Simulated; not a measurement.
## Decaying states in the gap of La2TeS2

Aim: relax a made-up compound, La2TeS2, and see how good a tunnel barrier it would be. It is built by putting S for O, Te for Se in the La2SeO2 structure of space group P-3m1, with the volume rescaled by atomic radii. The parent structure comes from the Materials Project.

Main program and level: unnamed code; r2SCAN DFT, plane waves, PAW files, in the first sound run; inputs show where later runs differ.

Most raw output is cut from this account.

The structure was built from a prototype and need not be the compound's stable phase.

### Step 1. The structure

Symmetry: P-3m1, No. 164, trigonal system. Conventional cell: a = 4.346 Å, b = 4.346 Å, c = 7.618 Å, α = 90.00°, β = 90.00°, γ = 120.00°. La has 4 S at 2.56 to 2.60 Å and 3 Te at 3.34 Å nearest. Te has 6 La at 3.34 Å nearest. S has 4 La at 2.56 to 2.60 Å nearest. It derives from La2SeO2. S for O, Te for Se in the La2SeO2 structure of space group P-3m1. Farther neighbours and most contacts between anions are not listed.

### Step 2. Cell and atoms at rest

The substituted atoms don't fit the parent's cell, so cell and atoms relax together. A small smearing keeps the run stable in case the gap closes on the way.

input.yaml reads:

```yaml
crystal:
  lattice:
    - [4.3464552722, 0.0, 0.0]
    - [-2.1732276361, 3.7641406822, 0.0]
    - [0.0, 0.0, 7.6180726062]
  atoms:
    - { symbol: La, position: [0.6666666667, 0.3333333333, 0.71158045] }
    - { symbol: La, position: [0.3333333333, 0.6666666667, 0.28841955] }
    - { symbol: Te, position: [0.0, 0.0, 0.0] }
    - { symbol: S, position: [0.6666666667, 0.3333333333, 0.37596082] }
    - { symbol: S, position: [0.3333333333, 0.6666666667, 0.62403918] }
kpoints:
  mp_grid: { grid: [6, 6, 4] }
scf:
  occupations: { method: gaussian, width: 0.03 }
hamiltonian:
  xc: r2scan
output:
  forces: true
  stress: true
relax:
  f_tol: 0.02
  max_steps: 60
  cell: {}
```

The run is started by

```
> dft run input.yaml --threads 2 --pin off --max-ram 4096MiB --backend cpu --events-out ev --progress --plain --runs-dir out
```

The job ended after 59 s (2 threads of Arm Neoverse V2, shared host; peak memory 0.82 GiB; 1.9 min of CPU time).

The steps of the relaxation:

```
step  energy less that of the first step (eV)  largest force component (eV/Å)  pressure (GPa)  volume (Å³)
   1                                   0.0000                          4.0119           22.56       124.64
   2                                  -2.0880                          0.2208            5.71       140.81
   3                                  -2.1598                          0.8956           -0.90       158.40
   4                                  -2.3130                          0.1841            0.12       153.08
   5                                  -2.3193                          0.0121            0.13       152.49
   6                                  -2.3198                          0.0105            0.01       152.72
   7                                  -2.3199                          0.0002            0.00       152.75
  8*                                  -2.3244                          0.0007            0.00       152.75
```

Relaxation steps marked * repeat the geometry before them on a plane-wave basis chosen anew for their cell, so energy and pressure can jump there.

Forces are held to the 12 operations that the run works with; a distortion that breaks them can't arise in this run.

```
conventional cell, symmetrised  before  after   change
                         a (Å)   4.346  4.739   +9.0 %
                         b (Å)   4.346  4.739   +9.0 %
                         c (Å)   7.618  7.853   +3.1 %
              volume (Å³/atom)   24.93  30.55  +22.6 %
```

The atoms that moved most (Å, as changes of fractional coordinates times the final cell):

```
atom     dx     dy      dz  length
 La1  0.000  0.000   0.170   0.170
 La2  0.000  0.000  -0.170   0.170
  S5  0.000  0.000   0.096   0.096
  S4  0.000  0.000  -0.096   0.096
```

The relaxed structure:

```xyz
5
Lattice="4.7393 0.0000 0.0000 -2.3697 4.1044 0.0000 0.0000 0.0000 7.8525" Properties=species:S:1:pos:R:3 pbc="T T T"
La    2.3697    1.3681    5.7575
La    0.0000    2.7362    2.0950
Te    0.0000    0.0000    0.0000
S     2.3697    1.3681    2.8566
S     0.0000    2.7362    4.9959
```

Numbers from this step:

| Property | Result |
| --- | --- |
| free energy | -21347.5395 eV |
| Fermi energy | 8.697 eV |
| pressure | 0.001175 GPa |

The largest force component on a free atom ends at 6.8e-4 eV/Å.

### Step 3. The bulk crystal and its band edges

The energy window and the wavevectors of the next steps follow from the band edges, so these are searched first, off the mesh as well.

input.yaml reads:

```yaml
crystal:
  lattice:
    - [4.7393186021, 0.0, 0.0]
    - [-2.369659301, 4.104370306, 0.0]
    - [0.0, 0.0, 7.8525177907]
  atoms:
    - { symbol: La, position: [0.6666666667, 0.3333333333, 0.7332082163] }
    - { symbol: La, position: [0.3333333333, 0.6666666667, 0.2667917837] }
    - { symbol: Te, position: [0.0, 0.0, 0.0] }
    - { symbol: S, position: [0.6666666667, 0.3333333333, 0.363782162] }
    - { symbol: S, position: [0.3333333333, 0.6666666667, 0.636217838] }
kpoints:
  mp_grid: { grid: [6, 6, 4] }
  band_path: { path: [VBM, CBM], npoints: 30 }
scf:
  occupations: { method: fixed }
hamiltonian:
  xc: r2scan
output:
  eigenvalues: true
  write_potential: true
  write_density: true
  volumetric_format: npy
```

Wall time 22 s (2 threads); peak memory 0.73 GiB.

This step gave:

| Item | Value |
| --- | --- |
| Fermi energy | 7.618 eV |
| gap on the k-mesh | 2.159 eV |
| gap on path | 2.159 eV, by band count; negative where bands overlap |
| direct gap on path | 2.500 eV |
| edge places on path | 0, 0.8838 1/A along the path |

The electronic bands at the labelled points (eV, zero at the Fermi level (highest filled level under fixed occupations); v1 is the highest filled band, c1 the lowest empty one):

```
  point     v4     v3     v2     v1    c1    c2    c3    c4
    VBM  -2.31  -0.30  -0.30   0.00  2.50  2.65  2.65  3.23
halfway  -1.44  -1.42  -0.94  -0.53  2.62  3.06  3.07  3.18
    CBM  -1.60  -1.18  -1.18  -0.80  2.16  3.13  3.14  3.14
```

The searched edges give 2.16 eV, as on the mesh.

### Step 4. Complex bands

This step: r2SCAN DFT, plane waves, PAW files; complex bands by layer matching along the plane's normal.

The same crystal is laid in a cell whose first two vectors span the (100) plane (indices of the standard conventional cell, whose axes can be ordered otherwise than in the bulk input). At fixed energy and wavevector in the plane the solver finds all kz, real and complex. A few wavevectors are listed, (0, 0) and (0.3333, 0) in units of the plane's reciprocal vectors; the slowest state needn't be among them.

input.yaml reads:

```yaml
crystal:
  lattice:
    - [4.739318602, 0.0, 0.0]
    - [0.0, 7.852517791, 0.0]
    - [2.369659301, 0.0, 4.104370306]
  atoms:
    - { symbol: La, position: [0.6666666667, 0.7332082163, 0.6666666667] }
    - { symbol: La, position: [0.3333333333, 0.2667917837, 0.3333333333] }
    - { symbol: Te, position: [0.0, 0.0, 0.0] }
    - { symbol: S, position: [0.6666666667, 0.363782162, 0.6666666667] }
    - { symbol: S, position: [0.3333333333, 0.636217838, 0.3333333333] }
kpoints:
  mp_grid: { grid: [6, 4, 6] }
scf:
  occupations: { method: fixed }
hamiltonian:
  xc: r2scan
output:
  eigenvalues: true
  transmission:
    leads: [[0, 0]]
    kpoints: [[0.0, 0.0], [0.3333, 0.0]]
    e_range: [-1.0, 3.16]
    de: 0.1
```

Elapsed: 2.1 min, on 2 threads; peak memory 1.7 GiB; 4.1 min of CPU time.

Numbers from this step:

- level to which the leads are filled: 1.079 eV from the Fermi level
- decay constant at the filling level, zone centre: 0.2362 Å⁻¹
- decay constant at the filling level, slowest listed point: 0.2362 Å⁻¹

K parallel (0, 0); values up to 1.5 1/Å, a degenerate pair printed once or twice; energies at which all values exceed this have no row. The Im kz of the slowest decaying states by energy, zero at the highest filled level on the SCF mesh:

```
energy (eV)  decay 1 (Å⁻¹)  decay 2 (Å⁻¹)  decay 3 (Å⁻¹)  decay 4 (Å⁻¹)
      -1.00          0.154          0.308          0.423          0.631
      -0.70          0.353          0.406          0.610          0.827
      -0.40          0.253          0.417          0.434          0.582
      -0.10          0.132          0.217          0.297          0.460
       0.00        0.00297          0.167          0.253          0.305
       0.20          0.154          0.242          0.300          0.314
       0.50          0.200          0.320          0.325          0.337
       0.80          0.223          0.317          0.353          0.362
       1.00          0.233          0.311          0.356          0.371
       1.30          0.240          0.296          0.350          0.369
       1.60          0.239          0.274          0.333          0.354
       1.90          0.227          0.241          0.303          0.326
       2.20          0.180          0.200          0.255          0.277
       2.50         0.0109          0.146          0.163          0.306
       2.80          0.184          0.217          0.313          0.403
       3.10          0.172          0.195          0.269          0.273
```

K parallel (0.3333, 0); values up to 1.5 1/Å, a degenerate pair printed once or twice; energies at which all values exceed this have no row. Im kz of the slowest decaying states against energy, zero at the highest filled level on the SCF mesh:

```
energy (eV)  decay 1 (Å⁻¹)  decay 2 (Å⁻¹)  decay 3 (Å⁻¹)  decay 4 (Å⁻¹)
      -1.00         0.0870          0.141          0.205          0.337
      -0.70         0.0457          0.191          0.308          0.386
      -0.40          0.182          0.223          0.312          0.369
      -0.10          0.280          0.313          0.356          0.407
       0.00          0.293          0.343          0.362          0.417
       0.20          0.312          0.367          0.392          0.434
       0.50          0.330          0.361          0.440          0.454
       0.80          0.339          0.345          0.453          0.468
       1.00          0.329          0.341          0.449          0.474
       1.30          0.297          0.337          0.432          0.478
       1.60          0.253          0.326          0.405          0.472
       1.90          0.183          0.303          0.368          0.451
       2.20          0.264          0.316          0.417          0.468
       2.50          0.169          0.223          0.371          0.437
       2.80          0.140          0.163          0.304          0.383
       3.10         0.0575          0.167          0.194          0.249
```

At the listed wavevectors the last open channel is at -0.10 eV and the next at +2.20 eV on the grid. At +1.10 eV, the grid energy nearest the filling level (the middle of the gap on the SCF mesh), the slowest state at the listed wavevectors decays with κ = 0.236 Å⁻¹, its amplitude falling by e over 4.2 Å. Through 1 nm of this crystal that state's transmission falls by exp(−2 × 0.236 Å⁻¹ × 10 Å) = 0.0089.

### Step 5. Band edges at another level, cutoff 420 eV

This step: LDA DFT, plane waves, PAW files.

The edges again with LDA, at the same atoms. Against that run the cutoff is 420 eV against 500.

input.yaml reads:

```yaml
crystal:
  lattice:
    - [4.7393186021, 0.0, 0.0]
    - [-2.369659301, 4.104370306, 0.0]
    - [0.0, 0.0, 7.8525177907]
  atoms:
    - { symbol: La, position: [0.6666666667, 0.3333333333, 0.7332082163] }
    - { symbol: La, position: [0.3333333333, 0.6666666667, 0.2667917837] }
    - { symbol: Te, position: [0.0, 0.0, 0.0] }
    - { symbol: S, position: [0.6666666667, 0.3333333333, 0.363782162] }
    - { symbol: S, position: [0.3333333333, 0.6666666667, 0.636217838] }
kpoints:
  mp_grid: { grid: [6, 6, 4] }
  band_path: { path: [VBM, CBM], npoints: 30 }
scf:
  occupations: { method: fixed }
hamiltonian:
  xc: lda
output:
  eigenvalues: true
```

Wall time 12 s (2 threads); peak memory 0.43 GiB.

Numbers from this step:

| Property | Result |
| --- | --- |
| free energy | -20728.6588 eV |
| Fermi energy | 7.514 eV |
| gap on the k-mesh | 1.745 eV |
| gap on path | 1.745 eV, by band count; negative where bands overlap |
| direct gap on path | 2.016 eV |

The electronic bands at the labelled points (eV, zero at the Fermi level (highest filled level under fixed occupations); v1 is the highest filled band, c1 the lowest empty one):

```
  point     v4     v3     v2     v1    c1    c2    c3    c4
    VBM  -2.32  -0.29  -0.29   0.00  2.02  2.17  2.17  2.65
halfway  -1.44  -1.38  -0.93  -0.51  2.15  2.48  2.51  2.59
    CBM  -1.57  -1.14  -1.14  -0.75  1.75  2.54  2.55  2.55
```

The searched edges give 1.75 eV, as on the mesh.

For the gap on path, step 3 gave 2.16 eV; this run, with LDA and cutoff 420 eV, gives 1.75 eV.

### Step 6. Complex bands at another level, cutoff 420 eV

This step: LDA DFT, plane waves, PAW files; complex bands by layer matching along the plane's normal.

The complex bands at that level, over its own gap, at (0, 0) and (0.3333, 0).

input.yaml reads:

```yaml
crystal:
  lattice:
    - [4.739318602, 0.0, 0.0]
    - [0.0, 7.852517791, 0.0]
    - [2.369659301, 0.0, 4.104370306]
  atoms:
    - { symbol: La, position: [0.6666666667, 0.7332082163, 0.6666666667] }
    - { symbol: La, position: [0.3333333333, 0.2667917837, 0.3333333333] }
    - { symbol: Te, position: [0.0, 0.0, 0.0] }
    - { symbol: S, position: [0.6666666667, 0.363782162, 0.6666666667] }
    - { symbol: S, position: [0.3333333333, 0.636217838, 0.3333333333] }
kpoints:
  mp_grid: { grid: [6, 4, 6] }
scf:
  occupations: { method: fixed }
hamiltonian:
  xc: lda
output:
  eigenvalues: true
  transmission:
    leads: [[0, 0]]
    kpoints: [[0.0, 0.0], [0.3333, 0.0]]
    e_range: [-1.0, 2.75]
    de: 0.09
```

It took 85 s on 2 threads; peak memory 1.2 GiB.

Numbers from this step:

```yaml
level_to_which_the_leads_are_filled: 0.8727 eV from the Fermi level
decay_constant_at_the_filling_level_zone_centre: 0.2089 Å⁻¹
decay_constant_at_the_filling_level_slowest_listed_point: 0.2089 Å⁻¹
```

(Part 1 of 2 ends here.)

[Logs are printed without paths, hosts, clocks, repeated set-up lines and the standing remarks that a program may print on its own settings, such as how far it seeks lower states.]

[Hosts, paths, dates, database ids (printed as entryN), source tags and the programs' standing remarks are cut or masked in the printed files.]
